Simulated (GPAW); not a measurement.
**1 ML Cr on Nb(001), 3 substrate layers: cost and accuracy of all numerical settings together**

Wanted: the cheapest choice of all numerical settings together that holds the magnetic results of 1 ML Cr on Nb(001), 3 substrate layers.

Program: GPAW 26.7.0. Level of theory: LDA; plane waves with GPAW's PAW setups, scalar-relativistic. Results are calculated unless marked as measured.

**1. The structure**

The cell holds 4 atoms: 3 Nb and 1 Cr. Cell: a = 3.328 Å, b = 3.328 Å, c = 18.694 Å, α = 90.0°, β = 90.0°, γ = 90.0°. pseudomorphic film on the substrate's lattice, hard-sphere layer spacings, unrelaxed, 14 A of vacuum. Vacuum lies along c.

**2. Rung 1 (280 eV, mesh 4×4×1), start ferro +**

Several settings change at once from rung to rung, from a quick look to a careful run; the headings and inputs name them.

order1.py

```python
import json
import numpy as np
from ase import Atoms
from ase.parallel import paropen, parprint
from gpaw import GPAW

atoms = Atoms(['Nb', 'Nb', 'Nb', 'Cr'],
    cell=[[3.3279, 0.0, 0.0],
         [0.0, 3.3279, 0.0],
         [0.0, 0.0, 18.694102]],
    scaled_positions=[[0.0, 0.0, 0.37445],
         [0.5, 0.5, 0.463459],
         [0.0, 0.0, 0.552468],
         [0.5, 0.5, 0.62555]],
    pbc=True,
    magmoms=[0.0, 0.0, 0.0, 2.5])
atoms.calc = GPAW(mode={'name': 'pw', 'ecut': 280},
    xc='LDA',
    kpts={'size': (4, 4, 1), 'gamma': True},
    occupations={'name': 'fermi-dirac', 'width': 0.2},
    convergence={'density': 1e-05, 'energy': 1e-05},
    maxiter=200,
    symmetry={'tolerance': 1e-4},
    txt='order1.txt')
e = atoms.get_potential_energy(force_consistent=True)
res = {'free_energy': e, 'energy_sigma0': atoms.get_potential_energy(), 'fermi_energy': atoms.calc.get_fermi_level()}
res['moments'] = atoms.get_magnetic_moments().tolist()
res['total'] = atoms.get_magnetic_moment()
parprint('site moments (muB):', np.round(res['moments'], 3))
parprint(f"total moment: {res['total']:.3f} muB")
parprint(f'free energy: {e:.6f} eV')
atoms.calc.write('order1.gpw')
with paropen('results.json', 'w') as f:
    json.dump(res, f)
```

On the command line:

```bash
$ OMP_NUM_THREADS=1 mpirun -n 4 gpaw python order1.py > order1.log
```

Numbers of over 12 decimals in the logs are rounded to 6 here.

Log:

```text
site moments (muB): [ 0.182  0.017 -0.294  2.457]
total moment: 2.782 muB
free energy: -39.754461 eV

--- order1.txt ---
Input parameters:
  mode=PW(ecut=280),
  convergence={'density': 1e-05, 'energy': 1e-05},
  kpts=MonkhorstPack(size=(4, 4, 1), gamma=True),
  maxiter=200,
  occupations=Occupations(name='fermi-dirac', width=0.2),
  symmetry=Symmetry(tolerance=0.0001),
  xc=XC(name='LDA')

Diagonalizing LCAO Hamiltonian
Converting LCAO to pw mode
   .-------.
  /|       |
 * |       |
 | |       |
 | |       |
 | |       |
 | |       |
 | |       |
 | |       |
 | |       |
 | |  Cr   |
 | |       |
 Nb|       |
 | |  Nb   |
 | |       |
 | |       |
 Nb|       |
 | |       |
 | |       |
 | |       |
 | |       |
 | |       |
 | |       |
 | .-------.
 |/       /
 *-------*

Atoms  # Å, Bohr magnetons
|   | symbol |        x |        y |         z |    initial magnetic moments |
|---|--------|----------|----------|-----------|-----------------------------|
| 0 |     Nb | 0.000000 | 0.000000 |  7.000006 | ( 0.0000,  0.0000,  0.0000) |
| 1 |     Nb | 1.663950 | 1.663950 |  8.663950 | ( 0.0000,  0.0000,  0.0000) |
| 2 |     Nb | 0.000000 | 0.000000 | 10.327893 | ( 0.0000,  0.0000,  0.0000) |
| 3 |     Cr | 1.663950 | 1.663950 | 11.694096 | ( 0.0000,  0.0000,  2.5000) |

Unit cell  # Å
| periodic |        x |        y |         z |   lengths |    angles |
|----------|----------|----------|-----------|-----------|-----------|
|      yes | 3.327900 | 0.000000 |  0.000000 |  3.327900 | 90.000000 |
|      yes | 0.000000 | 3.327900 |  0.000000 |  3.327900 | 90.000000 |
|      yes | 0.000000 | 0.000000 | 18.694102 | 18.694102 | 90.000000 |

Number of symmetries: 8

BZ-sampling:
  Number of BZ points: 16
  Number of IBZ points: 6

  Monkhorst-Pack size: [4, 4, 1]
  Monkhorst-Pack shift: [0.125, 0.125, 0.0]

Plane wave coefficients: 2255
Cutoff: 280.0 eV

Spin-components: 2 (collinear spins)
Bands:           33
Projectors:      24
Spin-degeneracy: 1
Datatype:        complex128

Parallelization:
  kpt:    4
  domain: 1
  band:   1

Density:
  Valence electrons: 45.0
  Components: 2
  Grid points: [14 14 75]
  Charge: 0.0  # |e|

Potential:
  Grid points: [14 14 75]

[... setups left out ...]
Reference energy: -339913.273537  # eV

eigensolver:
  PPCG
  Converge bands: occupied
  niter=2

density mixing:
  MSR1-Mixer
  Pratt-step length: 0.05
  Maximum mixing coefficient: 0.75
  Old densities: 10
  SVD Regularization: 0.005
  Good broyden scale: 1.0
  Trust region scale: 1.0
  Backstep threshold: 4.0
  History deletion threshold: 6.0
  Fourier metric: weight=20.0, sigma=0.015

occupation numbers:
  Fermi-Dirac:
    width: 0.2000  # eV

poisson solver:
  ecut: 2240.0  # eV

xc functional:
  name: None

convergence criteria:
- Maximum integral of absolute [dens]ity change: 1e-05 electrons / valence electron
- Maximum [total energy] change in last 3 cyles: 1e-05 eV / valence electron
- Maximum integral of absolute [eigenst]ate change: 4e-08 eV^2 / valence electron
maximum number of iterations: 200

SCF iterations
|iter     |      energy | eigst |  dens |  magmom |
|---------|-------------|-------|-------|---------|
|iter:   1|       0s |  -49.815361 | -0.01 |       |  +2.4928|
|iter:   2|       0s |  -57.087317 | -0.05 | -0.60 |  +2.4119|
|iter:   3|       0s |  -42.336608 | -0.39 | -0.51 |  +2.4112|
|iter:   4|       1s |  -41.423912 | -1.49 | -0.85 |  +2.3946|
|iter:   5|       1s |  -40.415468 | -1.02 | -0.92 |  +2.3568|
|iter:   6|       1s |  -39.674902 | -1.36 | -1.03 |  +2.3069|
|iter:   7|       1s |  -39.446890 | -1.49 | -1.18 |  +2.2064|
|iter:   8|       2s |  -39.264946 | -1.72 | -1.29 |  +2.1093|
|iter:   9|       2s |  -39.263960 | -2.48 | -1.51 |  +2.0784|
|iter:  10|       2s |  -39.272991 | -2.96 | -1.61 |  +2.0761|
|iter:  11|       3s |  -39.378498 | -2.44 | -1.72 |  +2.1170|
|iter:  12|       3s |  -39.341285 | -2.05 | -1.53 |  +2.2302|
|iter:  13|       3s |  -39.349976 | -2.11 | -1.67 |  +2.3309|
|iter:  14|       3s |  -39.347483 | -2.69 | -1.79 |  +2.5409|
|iter:  15|       4s |  -39.349734 | -3.20 | -2.02 |  +2.7259|
|iter:  16|       4s |  -39.350319 | -3.77 | -2.53 |  +2.7303|
|iter:  17|       4s |  -39.350681 | -4.31 | -2.71 |  +2.7480|
|iter:  18|       5s |  -39.349857 | -4.54 | -2.99 |  +2.7555|
|iter:  19|       5s |  -39.350760 | -4.65 | -3.01 |  +2.7679|
|iter:  20|       5s |  -39.350658 | -5.27 | -3.22 |  +2.7754|
|iter:  21|       6s |  -39.350640c| -5.96 | -3.50 |  +2.7774|
|iter:  22|       6s |  -39.350628c| -6.49 | -4.08 |  +2.7788|
|iter:  23|       6s |  -39.350655c| -6.84 | -4.15 |  +2.7801|
|iter:  24|       6s |  -39.350666c| -7.08 | -4.38 |  +2.7811|
|iter:  25|       7s |  -39.350680c| -7.33 | -4.76 |  +2.7815|
|iter:  26|       7s |  -39.350672c| -7.51c| -4.95 |  +2.7815|
|iter:  27|       7s |  -39.350683c| -7.69c| -4.91 |  +2.7816|
|iter:  28|       7s |  -39.350682c| -7.78c| -5.25c|  +2.7816|

Converged in 28 steps
Energy contributions relative to reference atoms: (reference = -339913.273537)

Energy contributions:
  Kinetic:         -29.628484
  Coulomb:           8.995801
  Zero:              0.272701
  External:          0.000000
  Xc:              -18.586921
  Entropy:          -0.807558
  Spinorbit:         0.000000
  ----------------------------
  Free energy:     -39.754461
  Extrapolated:    -39.350682

dipole moment: (-24.388682, -24.388682, -0.006922)  # |e|*Ang

Total magnetic moment: (0.000000, 0.000000, 2.781615)

Local magnetic moments
|        x |        y |         z |
|----------|----------|-----------|
| 0.000000 | 0.000000 |  0.182369 |  # Nb   0
| 0.000000 | 0.000000 |  0.017038 |  # Nb   1
| 0.000000 | 0.000000 | -0.293530 |  # Nb   2
| 0.000000 | 0.000000 |  2.456885 |  # Cr   3

Fermi level: 0.995
Eigenvalues  # (at kpt = [0.000, 0.000, 0.000])
| band index |      eig [eV] | occ [0-1] |      eig [eV] | occ [0-1] |
|------------|---------------|-----------|---------------|-----------|
|          0 |       -53.969 |     1.000 |       -53.851 |     1.000 |
|        ... |               |           |               |           |
|         13 |        -2.930 |     1.000 |        -2.713 |     1.000 |
|         14 |        -2.430 |     1.000 |        -2.305 |     1.000 |
|         15 |        -2.174 |     1.000 |        -2.043 |     1.000 |
|         16 |        -1.414 |     1.000 |        -0.888 |     1.000 |
|         17 |        -1.287 |     1.000 |        -0.801 |     1.000 |
|         18 |         0.060 |     0.991 |         1.150 |     0.315 |
|         19 |         0.149 |     0.986 |         1.186 |     0.278 |
|         20 |         0.149 |     0.986 |         1.186 |     0.278 |
|         21 |         0.478 |     0.930 |         1.284 |     0.191 |
|         22 |         0.656 |     0.845 |         1.399 |     0.117 |
|         23 |         1.064 |     0.414 |         1.738 |     0.024 |
|         24 |         1.181 |     0.283 |         1.738 |     0.024 |
|         25 |         1.181 |     0.283 |         1.949 |     0.008 |
|         26 |         1.838 |     0.015 |         2.337 |     0.001 |
|         27 |         2.051 |     0.005 |         2.541 |     0.000 |
|        ... |               |           |               |           |
|         32 |         4.554 |     0.000 |         4.469 |     0.000 |

No gap
No difference between direct/indirect transitions
```

The job ended after 11 s (4 MPI ranks of Intel Xeon Platinum 8488C (Sapphire Rapids), shared host; peak memory 0.75 GiB).

Spin moment in the augmentation sphere by atom:

```
atom  spin moment in the augmentation sphere (μB)
 Nb1                                         0.18
 Nb2                                         0.02
 Nb3                                        -0.29
 Cr4                                         2.46
```

This step gave:

```yaml
magnetization: 2.782 μB
final_state: ferromagnetic
```

After 28 cycles the largest moment stands at 2.46 μB.

**3. Rung 1 (280 eV, mesh 4×2×1), start antiferro q=(0,1/2,0) +-**

The second start gives the energy difference between the two end states, the quantity that is followed up the ladder. Its q is in fractions of the reciprocal vectors of the first run's cell.

order2.py

```python
import json
import numpy as np
from ase import Atoms
from ase.parallel import paropen, parprint
from gpaw import GPAW

atoms = Atoms(['Nb', 'Nb', 'Nb', 'Nb', 'Nb', 'Nb', 'Cr', 'Cr'],
    cell=[[3.3279, 0.0, 0.0],
         [0.0, 6.6558, 0.0],
         [0.0, 0.0, 18.694102]],
    scaled_positions=[[0.0, 0.0, 0.37445],
         [0.0, 0.5, 0.37445],
         [0.5, 0.25, 0.463459],
         [0.5, 0.75, 0.463459],
         [0.0, 0.0, 0.552468],
         [0.0, 0.5, 0.552468],
         [0.5, 0.25, 0.62555],
         [0.5, 0.75, 0.62555]],
    pbc=True,
    magmoms=[0.0, 0.0, 0.0, 0.0, 0.0, 0.0, 2.5, -2.5])
atoms.calc = GPAW(mode={'name': 'pw', 'ecut': 280},
    xc='LDA',
    kpts={'size': (4, 2, 1), 'gamma': True},
    occupations={'name': 'fermi-dirac', 'width': 0.2},
    convergence={'density': 1e-05, 'energy': 1e-05},
    maxiter=200,
    symmetry={'tolerance': 1e-4},
    txt='order2.txt')
e = atoms.get_potential_energy(force_consistent=True)
res = {'free_energy': e, 'energy_sigma0': atoms.get_potential_energy(), 'fermi_energy': atoms.calc.get_fermi_level()}
res['moments'] = atoms.get_magnetic_moments().tolist()
res['total'] = atoms.get_magnetic_moment()
parprint('site moments (muB):', np.round(res['moments'], 3))
parprint(f"total moment: {res['total']:.3f} muB")
parprint(f'free energy: {e:.6f} eV')
atoms.calc.write('order2.gpw')
with paropen('results.json', 'w') as f:
    json.dump(res, f)
```

On the command line:

```bash
$ OMP_NUM_THREADS=1 mpirun -n 4 gpaw python order2.py > order2.log
```

Log:

```text
site moments (muB): [ 0.     0.    -0.048  0.048  0.    -0.     2.459 -2.459]
total moment: 0.000 muB
free energy: -79.403159 eV

--- order2.txt ---
Input parameters:
  mode=PW(ecut=280),
  convergence={'density': 1e-05, 'energy': 1e-05},
  kpts=MonkhorstPack(size=(4, 2, 1), gamma=True),
  maxiter=200,
  occupations=Occupations(name='fermi-dirac', width=0.2),
  symmetry=Symmetry(tolerance=0.0001),
  xc=XC(name='LDA')

Diagonalizing LCAO Hamiltonian
Converting LCAO to pw mode
     .-------.
    /|       |
   / |       |
  /  |       |
 *   |       |
 |   |       |
 |   |       |
 |   |       |
 |   |       |
 |   |       |
 |   |  Cr   |
 |   |       |
 | Nb|Cr     |
 |   |  Nb   |
 Nb  |       |
 |   |Nb     |
 | Nb|       |
 |   |       |
 Nb  |       |
 |   |       |
 |   |       |
 |   |       |
 |   |       |
 |   .-------.
 |  /       /
 | /       /
 |/       /
 *-------*

Atoms  # Å, Bohr magnetons
|   | symbol |        x |        y |         z |    initial magnetic moments |
|---|--------|----------|----------|-----------|-----------------------------|
| 0 |     Nb | 0.000000 | 0.000000 |  7.000006 | ( 0.0000,  0.0000,  0.0000) |
| 1 |     Nb | 0.000000 | 3.327900 |  7.000006 | ( 0.0000,  0.0000,  0.0000) |
| 2 |     Nb | 1.663950 | 1.663950 |  8.663950 | ( 0.0000,  0.0000,  0.0000) |
| 3 |     Nb | 1.663950 | 4.991850 |  8.663950 | ( 0.0000,  0.0000,  0.0000) |
| 4 |     Nb | 0.000000 | 0.000000 | 10.327893 | ( 0.0000,  0.0000,  0.0000) |
| 5 |     Nb | 0.000000 | 3.327900 | 10.327893 | ( 0.0000,  0.0000,  0.0000) |
| 6 |     Cr | 1.663950 | 1.663950 | 11.694096 | ( 0.0000,  0.0000,  2.5000) |
[...]
Energy contributions:
  Kinetic:         -58.741191
  Coulomb:          17.513095
  Zero:              0.540560
  External:          0.000000
  Xc:              -37.000730
  Entropy:          -1.714892
  Spinorbit:         0.000000
  ----------------------------
  Free energy:     -79.403159
  Extrapolated:    -78.545713

dipole moment: (-48.778237, -48.778192, -0.030803)  # |e|*Ang

Total magnetic moment: (0.000000, 0.000000, 0.000058)

Local magnetic moments
|        x |        y |         z |
|----------|----------|-----------|
| 0.000000 | 0.000000 |  0.000004 |  # Nb   0
| 0.000000 | 0.000000 |  0.000006 |  # Nb   1
| 0.000000 | 0.000000 | -0.047760 |  # Nb   2
| 0.000000 | 0.000000 |  0.047759 |  # Nb   3
| 0.000000 | 0.000000 |  0.000001 |  # Nb   4
| 0.000000 | 0.000000 | -0.000001 |  # Nb   5
| 0.000000 | 0.000000 |  2.459030 |  # Cr   6
| 0.000000 | 0.000000 | -2.459002 |  # Cr   7

Fermi level: 0.972
Eigenvalues  # (at kpt = [0.000, 0.000, 0.000])
| band index |      eig [eV] | occ [0-1] |      eig [eV] | occ [0-1] |
|------------|---------------|-----------|---------------|-----------|
|          0 |       -53.938 |     1.000 |       -53.938 |     1.000 |
|        ... |               |           |               |           |
|         35 |        -0.564 |     1.000 |        -0.564 |     1.000 |
|         36 |        -0.331 |     0.999 |        -0.331 |     0.999 |
|         37 |        -0.237 |     0.998 |        -0.237 |     0.998 |
|         38 |         0.223 |     0.977 |         0.223 |     0.977 |
[...]
|         48 |         1.413 |     0.100 |         1.413 |     0.100 |
|         49 |         1.487 |     0.071 |         1.487 |     0.071 |
|         50 |         1.980 |     0.006 |         1.980 |     0.006 |
|        ... |               |           |               |           |
|         57 |         3.217 |     0.000 |         3.217 |     0.000 |

No gap
No difference between direct/indirect transitions

[key lines of the parts left out:]
Converged in 36 steps
```

The job ended after 44 s (4 MPI ranks; peak memory 0.97 GiB; 2.9 min of CPU time).

Spin moment in the augmentation sphere by atom:

```
atom  spin moment in the augmentation sphere (μB)
 Nb1                                         0.00
 Nb2                                         0.00
 Nb3                                        -0.05
 Nb4                                         0.05
 Nb5                                         0.00
 Nb6                                         0.00
 Cr7                                         2.46
 Cr8                                        -2.46
```

Read from the output:

* magnetization: 0 μB
* final state: antiferromagnetic

This start lies +52.9 meV a seeded atom from the first; its largest moment is 2.46 μB.

**4. Rung 2 (380 eV, mesh 6×6×1), start ferro +**

order1.py is the script of step 2 with these lines changed:

```diff
@@ -16,6 +16,6 @@
     magmoms=[0.0, 0.0, 0.0, 2.5])
-atoms.calc = GPAW(mode={'name': 'pw', 'ecut': 280},
+atoms.calc = GPAW(mode={'name': 'pw', 'ecut': 380},
     xc='LDA',
-    kpts={'size': (4, 4, 1), 'gamma': True},
-    occupations={'name': 'fermi-dirac', 'width': 0.2},
+    kpts={'size': (6, 6, 1), 'gamma': True},
+    occupations={'name': 'fermi-dirac', 'width': 0.15},
     convergence={'density': 1e-05, 'energy': 1e-05},
```

On the command line:

```bash
$ OMP_NUM_THREADS=1 mpirun -n 4 gpaw python order1.py > order1.log
```

Log:

```text
site moments (muB): [ 0.207  0.022 -0.334  2.561]
total moment: 2.896 muB
free energy: -39.982888 eV

--- order1.txt ---
Input parameters:
  mode=PW(ecut=380),
  convergence={'density': 1e-05, 'energy': 1e-05},
  kpts=MonkhorstPack(size=(6, 6, 1), gamma=True),
  maxiter=200,
  occupations=Occupations(name='fermi-dirac', width=0.15),
  symmetry=Symmetry(tolerance=0.0001),
  xc=XC(name='LDA')

[...]
|         16 |        -1.410 |     1.000 |        -0.853 |     1.000 |
[...]
|         25 |         1.170 |     0.253 |         2.023 |     0.001 |
|         26 |         1.811 |     0.005 |         2.356 |     0.000 |
|         27 |         2.054 |     0.001 |         2.595 |     0.000 |
|        ... |               |           |               |           |
|         32 |         4.536 |     0.000 |         4.475 |     0.000 |

No gap
No difference between direct/indirect transitions

[key lines of the parts left out:]
Free energy:     -39.982888
Converged in 27 steps
dipole moment: (-24.400013, -24.400013, -0.010012)  # |e|*Ang
Fermi level: 1.007
```

The job ended after 21 s (4 MPI ranks; peak memory 0.84 GiB; 82 s of CPU time).

Numbers from this step:

```
magnetization  : 2.896 μB
final state    : ferromagnetic
largest moment : 2.561 μB
```

The largest moment moves by +0.10 μB from rung 1, at 1.9 times its CPU time.

**5. Rung 2 (380 eV, mesh 6×3×1), start antiferro q=(0,1/2,0) +-**

order2.py is the script of step 3 with these lines changed:

```diff
@@ -20,6 +20,6 @@
     magmoms=[0.0, 0.0, 0.0, 0.0, 0.0, 0.0, 2.5, -2.5])
-atoms.calc = GPAW(mode={'name': 'pw', 'ecut': 280},
+atoms.calc = GPAW(mode={'name': 'pw', 'ecut': 380},
     xc='LDA',
-    kpts={'size': (4, 2, 1), 'gamma': True},
-    occupations={'name': 'fermi-dirac', 'width': 0.2},
+    kpts={'size': (6, 3, 1), 'gamma': True},
+    occupations={'name': 'fermi-dirac', 'width': 0.15},
     convergence={'density': 1e-05, 'energy': 1e-05},
```

On the command line:

```bash
$ OMP_NUM_THREADS=1 mpirun -n 4 gpaw python order2.py > order2.log
```

Log:

```text
site moments (muB): [-0.    -0.    -0.042  0.042  0.     0.     2.61  -2.61 ]
total moment: -0.000 muB
free energy: -79.866673 eV

--- order2.txt ---
Input parameters:
  mode=PW(ecut=380),
  convergence={'density': 1e-05, 'energy': 1e-05},
  kpts=MonkhorstPack(size=(6, 3, 1), gamma=True),
  maxiter=200,
  occupations=Occupations(name='fermi-dirac', width=0.15),
  symmetry=Symmetry(tolerance=0.0001),
  xc=XC(name='LDA')
[...]
|         38 |         0.211 |     0.995 |         0.211 |     0.995 |
[...]
|         48 |         1.426 |     0.054 |         1.426 |     0.054 |
|         49 |         1.516 |     0.031 |         1.516 |     0.031 |
|         50 |         2.003 |     0.001 |         2.003 |     0.001 |
|        ... |               |           |               |           |
|         57 |         3.265 |     0.000 |         3.265 |     0.000 |

No gap
No difference between direct/indirect transitions

[key lines of the parts left out:]
Free energy:     -79.866673
Converged in 38 steps
dipole moment: (-48.801101, -48.801062, -0.034240)  # |e|*Ang
Fermi level: 0.998
```

Elapsed: 79 s, on 4 MPI ranks; peak memory 1.2 GiB; 5.3 min of CPU time.

This step gave:

- magnetization: 0 μB
- final state: antiferromagnetic
- largest moment: 2.610 μB

This start lies +49.6 meV a seeded atom from the first, a change of -3.3 meV since rung 1; its largest moment is 2.61 μB.

[end of part 1 of 2]

[Logs and program files are shortened in this print: banners, set-up blocks, solver, clock and traceback lines can be left out without a mark of their own.]

[Logs are printed without paths, hosts, clocks, repeated set-up lines and the standing remarks that a program may print on its own settings, such as how far it seeks lower states.]

[Hosts, paths, dates, database ids (printed as entryN), source tags and the programs' standing remarks are cut or masked in the printed files.]

[Where a cell is said to come from a database of computed structures, the database is the Materials Project.]
